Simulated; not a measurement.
# Sn_Nb in Li2NbOF5 (Cm): charge-transition levels and formation energies, part 2 of 2

Aim: at which Fermi levels does Sn_Nb in Li2NbOF5 (Cm) change its charge? The model is a cell of 36 host atoms with 1 Nb taken out and 1 Sn put in.

Place-levels on r2SCAN runs: charge-transition levels and formation energies with image-charge correction and potential alignment at the atomic sites; PAW set soft_1.

So far. Step 5 (Levels against the band edges, r2SCAN, smearing width …): Under r2SCAN the gap is 4.81 eV, (0/−1) 2.45 eV. Step 6 (place-levels, r2SCAN, accuracy low): Under r2SCAN the gap is 4.81 eV, (0/−1) 2.46 eV; the stage before (r2SCAN) gave a gap of 4.81 eV and levels within 0.00 eV of these.

## (7) place-levels, r2SCAN, SCF threshold 0.0001

qm1.s2/input.yaml reads:

```yaml
crystal:
  checkpoint: "../qm1.relax.run"
  host: checkpoint
total_charge: -1
basis:
  ecutwfc: 500
  xc_grid: 2
hamiltonian:
  xc: r2scan
  pseudopotentials: { kind: paw, paw: { folder: soft_1 } }
kpoints:
  mp_grid: { grid: [2, 2, 2], shift: [0.5, 0.5, 0.5] }
scf:
  occupations: { method: fermi_dirac, width: 0.01 }
  max_iter: 80
  convergence: { dr2_threshold: 0.0001 }
output:
  forces: true
  eigenvalues: true
  charged_corrections:
    epsilon: [[2.72, 0.0, 0.12], [0.0, 2.54, 0.0], [0.12, 0.0, 2.68]]
    static_epsilon: [[9.45, 0.0, -1.48], [0.0, 8.52, 0.0], [-1.48, 0.0, 11.61]]
    defect_position: [0.497338, 0.523313, 0.502662]
checkpoint:
  write: "../qm1.s2.run"
  compress: false
  write_wavefunctions: false
  write_every: 100000
```

The job ended after 19 s (4 threads of Arm Neoverse V2, shared host; peak memory 1.9 GiB).

levels.s2.yaml reads:

```yaml
host:
  run: host.s2.run
  levels_from: { run: edges.s2.run }
states: [qm1.s2.run, q0_M1.s2.run]
geometry_from:
  qm1.s2.run: qm1.relax.run
  q0_M1.s2.run: q0_M1.relax.run
  host.s2.run: host.relax.run
```

The run is started by

```console
> dft place-levels levels.s2.yaml -- --threads 4 --pin off --max-ram 15073MiB
```

Numbers of over 12 decimals in the logs are rounded to 6 here.

The log of the run:

```text
(0/-1) 2.457 eV above the valence edge, 2.353 eV under the conduction edge
[...]
[... the lines on each state left out ...]
```

It took 0.13 s on 4 threads.

Under r2SCAN the gap is 4.81 eV, (0/−1) 2.46 eV; the stage before (r2SCAN) gave a gap of 4.81 eV and levels within 0.00 eV of these.

## (8) Placing the levels, r2SCAN, SCF threshold 0.001

qm1.s3/input.yaml, as its differences from qm1.s2/input.yaml of step 7:

```diff
@@ -15,3 +15,3 @@
   max_iter: 80
-  convergence: { dr2_threshold: 0.0001 }
+  convergence: { dr2_threshold: 0.001 }
 output:
@@ -24,3 +24,3 @@
 checkpoint:
-  write: "../qm1.s2.run"
+  write: "../qm1.s3.run"
   compress: false
```

Wall time 18 s (4 threads); peak memory 1.9 GiB; 69 s of CPU time.

levels.s3.yaml reads:

```yaml
host:
  run: host.s3.run
  levels_from: { run: edges.s3.run }
states: [qm1.s3.run, q0_M1.s3.run]
geometry_from:
  qm1.s3.run: qm1.relax.run
  q0_M1.s3.run: q0_M1.relax.run
  host.s3.run: host.relax.run
```

The run is started by

```console
> dft place-levels levels.s3.yaml -- --threads 4 --pin off --max-ram 15073MiB
```

The log of the run:

```text
(0/-1) 2.461 eV above the valence edge, 2.357 eV under the conduction edge
[...]
[... the lines on each state left out ...]
```

Run time: 0.14 s. Hardware: 4 threads.

Under r2SCAN the gap is 4.82 eV, (0/−1) 2.46 eV; the stage before (r2SCAN) gave a gap of 4.81 eV and levels within 0.00 eV of these.

## (9) place-levels, r2SCAN, xc grid 1

qm1.s4/input.yaml, as its differences from qm1.s3/input.yaml of step 8:

```diff
@@ -6,3 +6,3 @@
   ecutwfc: 500
-  xc_grid: 2
+  xc_grid: 1
 hamiltonian:
@@ -15,3 +15,2 @@
   max_iter: 80
-  convergence: { dr2_threshold: 0.001 }
 output:
@@ -24,3 +23,3 @@
 checkpoint:
-  write: "../qm1.s3.run"
+  write: "../qm1.s4.run"
   compress: false
```

It took 20 s on 4 threads; peak memory 1.8 GiB; 77 s of CPU time.

levels.s4.yaml reads:

```yaml
host:
  run: host.s4.run
  levels_from: { run: edges.s4.run }
states: [qm1.s4.run, q0_M1.s4.run]
geometry_from:
  qm1.s4.run: qm1.relax.run
  q0_M1.s4.run: q0_M1.relax.run
  host.s4.run: host.relax.run
```

The run is started by

```console
> dft place-levels levels.s4.yaml -- --threads 4 --pin off --max-ram 15073MiB
```

The log of the run:

```text
(0/-1) 2.457 eV above the valence edge, 2.353 eV under the conduction edge
[...]
[... the lines on each state left out ...]
```

Elapsed: 0.14 s, on 4 threads.

Under r2SCAN the gap is 4.81 eV, (0/−1) 2.46 eV; the stage before (r2SCAN) gave a gap of 4.82 eV and levels within 0.00 eV of these.

## (10) place-levels, r2SCAN, smearing width 0.025

qm1.s5/input.yaml, as its differences from qm1.s4/input.yaml of step 9:

```diff
@@ -6,3 +6,3 @@
   ecutwfc: 500
-  xc_grid: 1
+  xc_grid: 2
 hamiltonian:
@@ -13,3 +13,3 @@
 scf:
-  occupations: { method: fermi_dirac, width: 0.01 }
+  occupations: { method: fermi_dirac, width: 0.025 }
   max_iter: 80
@@ -23,3 +23,3 @@
 checkpoint:
-  write: "../qm1.s4.run"
+  write: "../qm1.s5.run"
   compress: false
```

It took 21 s on 4 threads; peak memory 1.9 GiB.

levels.s5.yaml reads:

```yaml
host:
  run: host.s5.run
  levels_from: { run: edges.s5.run }
states: [qm1.s5.run, q0_M1.s5.run]
geometry_from:
  qm1.s5.run: qm1.relax.run
  q0_M1.s5.run: q0_M1.relax.run
  host.s5.run: host.relax.run
```

The run is started by

```console
> dft place-levels levels.s5.yaml -- --threads 4 --pin off --max-ram 15073MiB
```

The log of the run:

```text
(0/-1) 2.457 eV above the valence edge, 2.354 eV under the conduction edge
[...]
[... the lines on each state left out ...]
```

Wall time 0.15 s (4 threads).

Under r2SCAN the gap is 4.81 eV, (0/−1) 2.46 eV; the stage before (r2SCAN) gave a gap of 4.81 eV and levels within 0.00 eV of these.

## (11) Side by side

Levels between neighbouring charges, in eV above each run's own valence top:

```csv
,gap (eV),(0/−1),CPU time a state at this stage (restarts are quicker than cold starts)
"r2SCAN, 2×2×2 shifted mesh",4.81,2.46,2.1 min
smearing width 0.2 eV,4.81,2.45,2.6 min
accuracy low,4.81,2.46,2.5 min
SCF threshold 0.0001 eV,4.81,2.46,2.2 min
SCF threshold 0.001 eV,4.82,2.46,2.1 min
xc grid 1,4.81,2.46,2.5 min
smearing width 0.025 eV,4.81,2.46,2.5 min
```

Cost of the single points in the series (mean over the states), on Arm Neoverse V2, shared host:

```csv
setting,threads,wall time,peak memory (GiB),SCF cycles,plane waves
smearing width 0.2 eV,4,40 s,2.2,14,9801
accuracy low,4,39 s,2.2,14,9801
SCF threshold 0.0001 eV,4,34 s,2.1,10,9801
SCF threshold 0.001 eV,4,32 s,2.1,9,9801
xc grid 1,4,39 s,2.1,14,9801
smearing width 0.025 eV,4,40 s,2.2,14,9801
```

## (12) What came out

* gap of the host: 4.81 eV (r2SCAN)
* level (0/minus 1): 2.46 eV above the valence top
* lowest of the charges placed, just above the valence top (0.02 eV): 0
* lowest of the charges placed, just below the conduction bottom (0.02 eV): −1
* lowest formation energy at mid-gap of the charges run, elemental references: 5.99 eV

Of the charges placed (−1 and 0), the lowest changes at 2.46 eV (0/−1) above the valence top, in a gap of 4.81 eV. Charges above 0 and below −1 were not placed, so these runs say nothing of levels that involve them. States placed: 0 at 1 μB; −1 at 0 μB. Other spin states or structures, where not listed, weren't placed. Against the last setting (smearing width 0.025 eV) the levels differ by up to 0.00 eV at smearing width 0.2 eV, 0.00 eV at accuracy low, 0.00 eV at SCF threshold 0.0001 eV, 0.00 eV at SCF threshold 0.001 eV, 0.00 eV at xc grid 1; coarse members of the series are not the defect's levels. Sn is taken at its element; compounds, which aren't counted here, bound the chemical potentials and would shift these formation energies. Going from one point at (¼, ¼, ¼) to a 2×2×2 shifted mesh moves the levels that carry no band-filling term by up to 0.03 eV and formation energies against the elements by up to 0.02 eV. The program doubts the alignment of potentials for at least one state, a sign that the cell is small. What this leaves open: the images are only 6.7 Å apart; r2SCAN makes the gap too small and tends to spread out bound carriers; where a gas molecule sets a chemical potential or the host's formation energy, its binding is uncorrected; spin–orbit coupling, which can matter with heavy atoms, is left out.

[Logs are printed without paths, hosts, clocks, repeated set-up lines and the standing remarks that a program may print on its own settings, such as how far it seeks lower states.]

[Hosts, paths, dates, database ids (printed as entryN), source tags and the programs' standing remarks are cut or masked in the printed files.]

[Where a table of states has a column of steps, it counts the stored structures, which are thinned; the runs took as many ionic steps or more.]

[A defect's name tells the site on which it was built; relaxed atoms can leave that site.]

[For some hosts the program warned that the k-mesh of the response run may be too coarse for force constants and the static dielectric constant; such warnings are not shown here.]
